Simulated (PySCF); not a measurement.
Gas-phase reaction: SnO + 3 O + 2 HCl ⇌ Sn(OH)2 + 2 ClO

Computed with PySCF and rigid-rotor harmonic-oscillator thermochemistry at 1 bar. † marks an energy on the PBE0/def2-TZVP geometry and frequencies; other levels use their own. Open shells (unrestricted): O (multiplicity 3, electronic degeneracy 9), ClO (multiplicity 2, electronic degeneracy 4); the rest are closed-shell singlets. Spin-orbit splitting is ignored; it lowers the true energy and changes the entropy of O, ClO. Sn: scalar-relativistic def2 core potential, no spin-orbit coupling. Sn(OH)2: computed as isolated molecules; such fragments, hydroxides, amides, oligomers or adducts are transient or little studied in the gas. The harmonic model lacks anharmonicity and excited electronic states, which grow with temperature; levels with a mode under 35 cm⁻¹ are left out. Internal rotation in Sn(OH)2 is treated as a harmonic vibration of one conformer, which makes the entropy rough.

| level | ΔE electronic, kJ | ΔH°(298 K), kJ | ΔS°(298 K), J/K | ΔG°(1800 K), kJ |
|---|---|---|---|---|
| BLYP/def2-TZVP† | -860 | -836 | -342 | -211 |
| M06-2X/def2-TZVP† | -828 | -804 | -342 | -180 |
| PBE/def2-TZVP† | -922 | -897 | -342 | -273 |
| PBE0/def2-QZVP† | -820 | -796 | -342 | -171 |
| PBE0/def2-TZVP | -811 | -786 | -342 | -162 |
| r2SCAN/def2-TZVP† | -837 | -813 | -342 | -189 |
| LDA/def2-TZVP† | -1166 | -1142 | -342 | -518 |
| ωB97M-V/def2-TZVP† | -816 | -792 | -342 | -167 |
ΔH° is lowest at LDA/def2-TZVP† and highest at PBE0/def2-TZVP. No reference value is set beside these.
